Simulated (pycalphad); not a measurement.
All values are pycalphad results on the COST 507 light-alloy database (1999) (1 atm), not direct measurements. The data set is of 1999 and partly superseded.

Q: How does the equilibrium phase assembly of Sn-7.786Zr (wt.%) change on cooling from 1127 °C to 227 °C?

A: 
```
T (°C)    phases above    phases below
------  --------------  --------------
1015.9          LIQUID  LIQUID + SN2ZR
228.9   LIQUID + SN2ZR  BCT_A5 + SN2ZR
```
Changes were sought between steps of 50 K, so a narrower field can be missed.

Database names, with the compositions (at.%) that they take in these runs: SN2ZR: Sn 67 Zr 33. BCT_A5 is bct (Sn).
